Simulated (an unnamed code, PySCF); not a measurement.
C2H8O2Si, SMILES CCO[SiH2]O. Atoms are numbered in the order given.

```xyz
13

Si     1.0697     0.0852     0.7701
O      2.1757     0.2966    -0.4545
O     -0.4005    -0.4654     0.2278
C     -1.2538     0.2898    -0.6221
C     -2.5686    -0.4404    -0.7827
H      0.9312     1.4372     1.3754
H      1.5105    -0.9493     1.7438
H      2.4840    -0.5039    -0.8955
H     -0.7700     0.4368    -1.6074
H     -1.4229     1.2983    -0.1931
H     -3.2482     0.1211    -1.4425
H     -2.4022    -1.4378    -1.2175
H     -3.0568    -0.5716     0.1951
```

Geometry: r2SCAN-D4/def2-SVP. Other conformers were not sampled.

Two levels are set side by side: PBE-D3(BJ)/def2-SVP (unnamed code) and r2SCAN-D4/def2-SVP (unnamed code). Each level has its own optimised geometry; the coordinates shown are those of the second. Frequencies come from the Hessian of PySCF at each geometry. Differences are taken from unrounded values.

| quantity | r2SCAN-D4 | PBE-D3(BJ) | PBE-D3(BJ) minus r2SCAN-D4 |
|---|---|---|---|
| mean bond length (Å) | 1.310 | 1.319 | 0.009 |
| bond Si1–O2 (Å) | 1.664 | 1.678 | 0.015 |
| bond Si1–O3 (Å) | 1.661 | 1.676 | 0.015 |
| bond O3–C4 (Å) | 1.422 | 1.426 | 0.004 |
| bond C4–C5 (Å) | 1.513 | 1.519 | 0.006 |
| bond Si1–H6 (Å) | 1.488 | 1.500 | 0.012 |
| bond Si1–H7 (Å) | 1.487 | 1.499 | 0.012 |
| bond O2–H8 (Å) | 0.965 | 0.973 | 0.009 |
| bond C4–H9 (Å) | 1.108 | 1.115 | 0.008 |
| bond C4–H10 (Å) | 1.109 | 1.117 | 0.008 |
| bond C5–H11 (Å) | 1.101 | 1.109 | 0.008 |
| bond C5–H12 (Å) | 1.101 | 1.108 | 0.008 |
| bond C5–H13 (Å) | 1.101 | 1.108 | 0.008 |
| highest harmonic wavenumber (cm⁻¹) | 3880 | 3760 | -120 |
| mean harmonic wavenumber (cm⁻¹) | 1357 | 1321 | -36 |
| zero-point energy (kcal/mol) | 64.04 | 62.32 | -1.72 |
